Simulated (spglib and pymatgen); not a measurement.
# YbBi2ClO4 in P4/mmm

Space group P4/mmm (No. 123); a = 3.8887 Å, b = 3.8887 Å, c = 9.1165 Å, α = 90.00°, β = 90.00°, γ = 90.00°

```csv
atom,site,symmetry,x,y,z
Yb,1a,4/mmm,0.0000,0.0000,0.0000
Bi,2h,4mm,0.5000,0.5000,0.2764
Cl,1b,4/mmm,0.0000,0.0000,0.5000
O,4i,2mm.,0.0000,0.5000,0.1578
```

In a 2×2×2 supercell of the conventional cell, repeated periodically, the Cl atom at (0.0000, 0.0000, 0.5000) of the first cell is replaced by Sc; no atom relaxes.

### Question
What space group results, and how do the sites split?

### Answer
Tetragonal, point group 4/mmm (order 16, from 16), Pearson symbol tP64. Sites in one of the equivalent settings:

Space group P4/mmm (No. 123); a = b = 7.7775 Å, c = 18.2331 Å, α = β = γ = 90.00°

```json
[
 {"atom": "Yb", "site": "2g", "symmetry": "4mm", "x": "0.0000", "y": "0.0000", "z": "0.2500"},
 {"atom": "Yb", "site": "4i", "symmetry": "2mm.", "x": "0.0000", "y": "0.5000", "z": "0.2500"},
 {"atom": "Yb", "site": "2h", "symmetry": "4mm", "x": "0.5000", "y": "0.5000", "z": "0.2500"},
 {"atom": "Bi", "site": "8r", "symmetry": "..m", "x": "0.2500", "y": "0.2500", "z": "0.1118"},
 {"atom": "Bi", "site": "8r", "symmetry": "..m", "x": "0.2500", "y": "0.2500", "z": "0.3882"},
 {"atom": "Sc", "site": "1a", "symmetry": "4/mmm", "x": "0.0000", "y": "0.0000", "z": "0.0000"},
 {"atom": "Cl", "site": "1b", "symmetry": "4/mmm", "x": "0.0000", "y": "0.0000", "z": "0.5000"},
 {"atom": "Cl", "site": "2f", "symmetry": "mmm.", "x": "0.0000", "y": "0.5000", "z": "0.0000"},
 {"atom": "Cl", "site": "2e", "symmetry": "mmm.", "x": "0.0000", "y": "0.5000", "z": "0.5000"},
 {"atom": "Cl", "site": "1c", "symmetry": "4/mmm", "x": "0.5000", "y": "0.5000", "z": "0.0000"},
 {"atom": "Cl", "site": "1d", "symmetry": "4/mmm", "x": "0.5000", "y": "0.5000", "z": "0.5000"},
 {"atom": "O", "site": "8s", "symmetry": ".m.", "x": "0.0000", "y": "0.2500", "z": "0.1711"},
 {"atom": "O", "site": "8s", "symmetry": ".m.", "x": "0.0000", "y": "0.2500", "z": "0.3289"},
 {"atom": "O", "site": "8t", "symmetry": ".m.", "x": "0.2500", "y": "0.5000", "z": "0.1711"},
 {"atom": "O", "site": "8t", "symmetry": ".m.", "x": "0.2500", "y": "0.5000", "z": "0.3289"}
]
```

Coordinates from mp-561808 of the Materials Project (computed, not measured). Analysis: spglib and pymatgen, 0.01 Å.
